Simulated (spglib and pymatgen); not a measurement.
Simulated powder pattern, Fe Kα, λ = 1.93735 Å (kinematic, ideal powder, no thermal factors, no anomalous dispersion; the 14 strongest lines at most, above 1 %, up to 2θ = 90°):

```csv
2θ (°),I/Imax (%)
50.30,100
53.31,42
68.89,9.9
78.76,14
```

Pick the candidate that matches the pattern.
A) Si3Ru5, Pbam (No. 55), a = 5.2466 Å, b = 9.7820 Å, c = 4.0225 Å, α = β = γ = 90.00°
B) Al2Ru, Fddd, origin choice 1 (No. 70), a = 4.7050 Å, b = 7.9797 Å, c = 8.7830 Å, α = β = γ = 90.00°
C) SiRu2, Pnma (No. 62), a = 5.2735 Å, b = 4.0101 Å, c = 7.3978 Å, α = β = γ = 90.00°
D) NbRu, P4/mmm (No. 123), a = b = 3.0535 Å, c = 3.4250 Å, α = β = γ = 90.00°

D, NbRu, P4/mmm (No. 123), a = b = 3.0535 Å, c = 3.4250 Å, α = β = γ = 90.00°

Other candidates: Al2Ru, DFT-relaxed, Materials Project mp-10910; SiRu2, DFT-relaxed, Materials Project mp-10025; Si3Ru5, DFT-relaxed, Materials Project mp-1105935.

The structure is the DFT-relaxed one (GGA, GGA+U or r2SCAN) of Materials Project entry mp-432. Worked out with spglib and pymatgen to 0.01 Å.
